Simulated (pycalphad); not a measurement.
An equivalent pycalphad script:

```python
from pycalphad import Database, equilibrium, calculate, variables as v
import numpy as np
db = Database('COST507.tdb')
comps = ['ZN', 'SN', 'VA']
phases = ['BCT_A5', 'HCP_ZN', 'LIQUID']
eq = equilibrium(db, comps, phases, {v.X('SN'): 0.321, v.T: np.arange(900, 299, -10), v.P: 101325, v.N: 1}, output=['HM', 'SM'])
```

All values are pycalphad results on the COST 507 light-alloy database (1999) (1 atm), not direct measurements. The database dates from 1999; later assessments differ in places, in temperatures and in the compounds included. Amounts are mole fractions of atoms.

Results at three of the temperatures:

```
T = 660.00 K, P = 101325 Pa, N = 1 mol of atoms
G = -36062 J/mol, H = 20652 J/mol, S = 85.93 J/(mol K)  (SER reference)
chemical potentials (J/mol): Zn -32142, Sn -44353
phase             fraction      x(Zn)      x(Sn)
LIQUID              1.0000     0.6790     0.3210
```

```
T = 370.00 K, P = 101325 Pa, N = 1 mol of atoms
G = -16750 J/mol, H = 1900 J/mol, S = 50.41 J/(mol K)  (SER reference)
chemical potentials (J/mol): Zn -15609, Sn -19165
phase             fraction      x(Zn)      x(Sn)
HCP_ZN              0.6781     1.0000   3.46e-05
BCT_A5              0.3219     0.0030     0.9970
```

```
T = 300.00 K, P = 101325 Pa, N = 1 mol of atoms
G = -13410 J/mol, H = 52 J/mol, S = 44.87 J/(mol K)  (SER reference)
chemical potentials (J/mol): Zn -12489, Sn -15358
phase             fraction      x(Zn)      x(Sn)
HCP_ZN              0.6785     1.0000   2.04e-06
BCT_A5              0.3215     0.0014     0.9986
```

Changes of the phase set, refined by bisection:

```json
[
 {"T (°C)": "362.9", "phases above": "LIQUID", "phases below": "HCP_ZN + LIQUID"},
 {"T (°C)": "198.5", "phases above": "HCP_ZN + LIQUID", "phases below": "BCT_A5 + HCP_ZN"}
]
```

HCP_ZN is hcp (Zn); BCT_A5 is bct (Sn).
